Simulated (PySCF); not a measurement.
Gas-phase reaction: 2 ZrCl₄.H₂O + HO₂ ⇌ 2 ZrCl₂(OH)₂ + 3 Cl + HCl

Energies from PySCF (xtb for GFN2), thermal terms from the rigid-rotor harmonic-oscillator model, ideal gas at 1 bar. † marks an energy on the PBE0/def2-TZVP geometry and frequencies; other levels use their own. MP2 freezes the core. Open shells (unrestricted): HO₂ (multiplicity 2), Cl (multiplicity 2); the rest are closed-shell singlets. GFN2 has no spin-polarisation term. Spin-orbit splitting is ignored; it lowers the true energy and changes the entropy of Cl. Zr: scalar-relativistic def2 core potential, no spin-orbit coupling. Adducts (ZrCl₄.H₂O) have no counterpoise correction, and HF, PBE, BLYP, B3LYP and PBE0 lack dispersion. ZrCl₄.H₂O, ZrCl₂(OH)₂: computed as isolated molecules; such fragments, hydroxides, amides, oligomers or adducts are transient or little studied in the gas. MP2 isn't extrapolated to the basis-set limit.

```json
[
 {"level": "BLYP/def2-TZVP†", "ΔH°(298 K), kJ": "293"},
 {"level": "GFN2-xTB", "ΔH°(298 K), kJ": "586"},
 {"level": "MP2/def2-SVP†", "ΔH°(298 K), kJ": "?"},
 {"level": "MP2/def2-TZVPP†", "ΔH°(298 K), kJ": "?"},
 {"level": "PBE/def2-TZVP†", "ΔH°(298 K), kJ": "?"},
 {"level": "PBE0/def2-QZVP†", "ΔH°(298 K), kJ": "353"},
 {"level": "PBE0/def2-SVP†", "ΔH°(298 K), kJ": "384"},
 {"level": "PBE0/def2-TZVP", "ΔH°(298 K), kJ": "358"},
 {"level": "r2SCAN/def2-TZVP†", "ΔH°(298 K), kJ": "381"},
 {"level": "LDA/def2-TZVP†", "ΔH°(298 K), kJ": "511"},
 {"level": "ωB97X-V/def2-TZVP†", "ΔH°(298 K), kJ": "?"}
]
```

Problem. Fill in the missing entries.

Solution. 
- MP2/def2-SVP†, ΔH°(298 K), kJ: 281
- MP2/def2-TZVPP†, ΔH°(298 K), kJ: 330
- PBE/def2-TZVP†, ΔH°(298 K), kJ: 381
- ωB97X-V/def2-TZVP†, ΔH°(298 K), kJ: 349
